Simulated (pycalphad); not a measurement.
## Solubility of Cr in α-Mn Mn

Source of the numbers: pycalphad with the COST 507 light-alloy database (1999); pressure 1 atm. The database dates from 1999; later assessments differ in places, in temperatures and in the compounds included. Kinetics are ignored, which matters at the lower temperatures.

Each column gives the Cr content (at.%) of the matrix in two-phase equilibrium with that one phase alone, all others suspended, so the columns of phases that are not stable there are metastable solubilities; "dissolved" means that the alloy named is a single phase.

```json
[
 {"T (K)": "500", "against SIGMA": "6.4", "stable phases of Mn-10.8Cr (at.%)": "α-Mn + SIGMA"},
 {"T (K)": "580", "against SIGMA": "6.9", "stable phases of Mn-10.8Cr (at.%)": "α-Mn + SIGMA"},
 {"T (K)": "650", "against SIGMA": "7.3", "stable phases of Mn-10.8Cr (at.%)": "α-Mn + SIGMA"},
 {"T (K)": "730", "against SIGMA": "7.8", "stable phases of Mn-10.8Cr (at.%)": "α-Mn + SIGMA"},
 {"T (K)": "810", "against SIGMA": "8.1", "stable phases of Mn-10.8Cr (at.%)": "α-Mn + SIGMA"},
 {"T (K)": "880", "against SIGMA": "8.4", "stable phases of Mn-10.8Cr (at.%)": "α-Mn + SIGMA"},
 {"T (K)": "960", "against SIGMA": "8.7", "stable phases of Mn-10.8Cr (at.%)": "α-Mn + SIGMA"},
 {"T (K)": "1040", "against SIGMA": "8.9", "stable phases of Mn-10.8Cr (at.%)": "α-Mn + SIGMA"},
 {"T (K)": "1110", "against SIGMA": "9.0", "stable phases of Mn-10.8Cr (at.%)": "α-Mn + SIGMA"}
]
```

Database names, with the compositions (at.%) that they take in these runs: SIGMA: Mn 76-81 Cr 19-24.
